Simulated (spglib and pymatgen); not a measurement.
Space group P-62m (No. 189); a = 7.8755 Å, b = 7.8755 Å, c = 3.8494 Å, α = 90.00°, β = 90.00°, γ = 120.00°

```
atom  site  symmetry       x       y       z
----  ----  --------  ------  ------  ------
Sm      3g       m2m  0.4023  0.4023  0.5000
Tl      3f       m2m  0.0000  0.2662  0.0000
Pd      1b      -62m  0.0000  0.0000  0.5000
Pd      2c      -6..  0.3333  0.6667  0.0000
```

All Pd atoms are moved by 0.15 Å along [001], the rest is kept.

Question: Give the symmetry of the changed crystal and its independent sites.

Answer: Trigonal, point group 3m (order 6, from 12), Pearson symbol hP9. Geometry alone; nothing is said of energy. Sites in one of the equivalent settings:

Space group P31m (No. 157); a = b = 7.875 Å, c = 3.849 Å, α = β = 90.00°, γ = 120.00°

| atom | site | symmetry | x | y | z |
|---|---|---|---|---|---|
| Sm | 3c | ..m | 0.4023 | 0.4023 | 0.5000 |
| Tl | 3c | ..m | 0.0000 | 0.2662 | 0.0000 |
| Pd | 1a | 3.m | 0.0000 | 0.0000 | 0.5390 |
| Pd | 2b | 3.. | 0.3333 | 0.6667 | 0.0390 |

The structure is the DFT-relaxed one (GGA, GGA+U or r2SCAN) of Materials Project entry mp-569047. Worked out with spglib and pymatgen to 0.01 Å.
